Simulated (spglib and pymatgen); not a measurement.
VPO₅: a form to analyse

Space group Cc (No. 9); a = 7.2330 Å, b = 6.9390 Å, c = 7.2322 Å, α = 90.00°, β = 116.93°, γ = 90.00°

```csv
atom,site,symmetry,x,y,z
V,4a,1,0.2144,0.7326,0.4649
P,4a,1,0.0040,0.1270,0.2536
O,4a,1,0.1650,0.0039,0.9224
O,4a,1,0.3383,0.5057,0.0819
O,4a,1,0.4057,0.2441,0.8555
O,4a,1,0.1134,0.2573,0.1653
O,4a,1,0.0144,0.6589,0.2644
```

Which reflections appear in the electron diffraction pattern down [100]?

one of each Friedel pair, out to 0.68 1/Å (kinematic intensities, thin crystal, no double diffraction; above 0.5 % of the strongest):

```csv
hkl,g (1/Å),d (Å),I (%)
020,0.288,3.469,100
002,0.310,3.224,22
021,0.327,3.055,81
0 2 -1,0.327,3.055,81
022,0.423,2.362,9.8
0 2 -2,0.423,2.362,9.8
023,0.547,1.827,23
0 2 -3,0.547,1.827,23
040,0.576,1.735,55
041,0.597,1.675,7.7
0 4 -1,0.597,1.675,7.7
004,0.620,1.612,20
042,0.655,1.528,63
0 4 -2,0.655,1.528,63
024,0.684,1.462,15
0 2 -4,0.684,1.462,15
```

Coordinates from mp-556459 of the Materials Project (computed, not measured). (spglib and pymatgen; tolerance 0.01 Å.)
